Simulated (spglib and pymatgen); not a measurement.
An unreduced description of a crystal follows.

```xyz
10
Lattice="-2.9151 -6.0214 1.2365 -2.9716 -3.4436 -5.0592 3.8589 -5.4194 1.4223" Properties=species:S:1:pos:R:3 pbc="T T T"
Cs    -1.1042    -5.2898    -1.7512
Cs     2.3110    -6.2777     1.4895
F      0.5280    -3.4986     0.6452
F     -2.4129    -8.3436    -0.9916
F      0.6788    -8.0688    -0.9069
F     -0.6516   -10.8170    -0.3425
F      0.7046    -9.2453     1.9665
F     -1.0566    -6.7719     1.3174
K     -4.2694    -7.8065    -2.7533
Y     -0.8541    -8.7944     0.4874
```

Reduce this cell to its standard setting and name the space group.

Cubic, point group m-3m, Pearson symbol cF40; the primitive cell holds 10 atoms. Sites, in one of the equivalent choices of origin:

Space group Fm-3m (No. 225); a = b = c = 9.6213 Å, α = β = γ = 90.00°

```csv
atom,site,symmetry,x,y,z
K,4b,m-3m,0.5000,0.5000,0.5000
Cs,8c,-43m,0.2500,0.2500,0.2500
Y,4a,m-3m,0.0000,0.0000,0.0000
F,24e,4m.m,0.0000,0.0000,0.2282
```

Coordinates from mp-6059 of the Materials Project (computed, not measured). Analysis: spglib and pymatgen, 0.01 Å.
